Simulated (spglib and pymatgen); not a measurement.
This cell was written in a non-standard basis with a shifted origin.

```cif
data_F8Li2Mn2
_chemical_formula_sum 'F8 Li2 Mn2'
_space_group_name_H-M_alt 'P 1'
_space_group_IT_number 1
_cell_length_a 7.09501
_cell_length_b 5.20930
_cell_length_c 8.92542
_cell_angle_alpha 128.102
_cell_angle_beta 142.648
_cell_angle_gamma 39.081
loop_
_space_group_symop_operation_xyz
  'x, y, z'
loop_
_atom_site_label
_atom_site_type_symbol
_atom_site_fract_x
_atom_site_fract_y
_atom_site_fract_z
_atom_site_occupancy
F1 F 0.61075 0.24936 0.84871 1
F2 F 0.80675 0.74936 0.04471 1
F3 F 0.30153 0.77070 0.56154 1
F4 F 0.81233 0.95180 0.56154 1
F5 F 0.27345 0.97314 0.04471 1
F6 F 0.07745 0.47314 0.84871 1
F7 F 0.58267 0.45180 0.33188 1
F8 F 0.07187 0.27070 0.33188 1
Li1 Li 0.08906 0.36125 0.59367 1
Li2 Li 0.79514 0.86125 0.29975 1
Mn1 Mn 0.10006 0.86125 0.10467 1
Mn2 Mn 0.78414 0.36125 0.78875 1
```

Find the space group, the conventional cell and the occupied Wyckoff positions.

Monoclinic, point group 2/m, Pearson symbol mP12; the primitive cell holds 12 atoms. Sites, in one of the equivalent choices of origin:

Space group P2/c (No. 13); a = 4.483 Å, b = 5.415 Å, c = 5.209 Å, α = γ = 90.00°, β = 93.81°

| atom | site | symmetry | x | y | z |
|---|---|---|---|---|---|
| Li | 2f | 2 | 0.5000 | 0.3530 | 0.2500 |
| Mn | 2e | 2 | 0.0000 | 0.1580 | 0.7500 |
| F | 4g | 1 | 0.2333 | 0.0980 | 0.4048 |
| F | 4g | 1 | 0.2554 | 0.6148 | 0.4041 |

Coordinates from mp-1176628 of the Materials Project (computed, not measured). Analysis: spglib and pymatgen, 0.01 Å.
